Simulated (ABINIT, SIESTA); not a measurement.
An ABINIT input for a self-consistent single point of LiAg₃ (P1, 4 atoms in the cell) (DFT, PBEsol, plane waves, norm-conserving pseudopotentials (PseudoDojo nc-sr-04 PBEsol standard)):

```
# LiAg3, PseudoDojo nc-sr-04 PBEsol standard
pp_dirpath "./"
pseudos "Li.upf, Ag.upf"
acell 3*1.0
rprim
        -3.8208750459    3.8208750459    7.6539671712
         3.8208750459   -3.8208750459    7.6539671712
         3.8208750459    3.8208750459   -7.6539671712
natom 4
ntypat 2
znucl 3 47
typat 1 2 2 2
xred
         0.0060040000    0.0010080000    0.9899730000
         0.7497780000    0.2549080000    0.5102040000
         0.2428910000    0.7595540000    0.5072720000
         0.5013270000    0.4845290000    0.9925510000
ecut 41
occopt 7
tsmear 0.272 eV
nband 39
kptopt 1
ngkpt 5 5 6
nshiftk 1
shiftk 0 0 0
nstep 50
toldfe 1.0e-09
prtwf 0
prtden 0
prtvol 1
```

**Question.** Write the same calculation as an input for SIESTA.

**Answer.** One input that does it (others would too):

```
# files in the folder: Li.psml Ag.psml (PseudoDojo PBEsol standard)
SystemName  LiAg3
SystemLabel LiAg3

NumberOfAtoms                4
NumberOfSpecies              2
%block ChemicalSpeciesLabel
  1 3 Li
  2 47 Ag
%endblock ChemicalSpeciesLabel
LatticeConstant              1.0 Ang
%block LatticeVectors
    -2.021920000    2.021920000    4.050305000
     2.021920000   -2.021920000    4.050305000
     2.021920000    2.021920000   -4.050305000
%endblock LatticeVectors
AtomicCoordinatesFormat      Bohr
%block AtomicCoordinatesAndAtomicSpecies
    -0.057401006   -0.019222822    0.130415947  1
     0.058589298    3.840262166    3.784748995  2
     3.912327690   -0.035881838    3.790037886  2
    -0.092644757    0.035721361    7.602723861  2
%endblock AtomicCoordinatesAndAtomicSpecies

XC.functional                GGA
XC.authors                   PBEsol
PAO.BasisSize                TZP
PAO.EnergyShift              0.01 Ry
PAO.Polarization.NonPerturbative true
MeshCutoff                   350 Ry
%block kgrid.MonkhorstPack
    5   0   0  0.0
    0   5   0  0.0
    0   0   6  0.0
%endblock kgrid.MonkhorstPack
OccupationFunction           MP
OccupationMPOrder            0
ElectronicTemperature        0.272 eV

MaxSCFIterations             150
SCF.Mixer.Method             Pulay
SCF.Mixer.Weight             0.2
SCF.Mixer.History            6
SCF.DM.Tolerance             1.0E-04
Diag.ParallelOverK           true
WriteForces                  true
Charge.Mulliken              end
```

Basis settings and potentials, where a program has them, do not carry over. This input uses DFT, GGA PBEsol, numerical atomic orbitals TZP, PseudoDojo PBEsol standard norm-conserving potentials (rewritten from UPF to PSML).

The starting cell comes from a database of computed structures (which also holds hypothetical and non-ambient phases and stackings), without a prior relaxation at this level. Its atoms were displaced at random from the sites of space group no. 139.
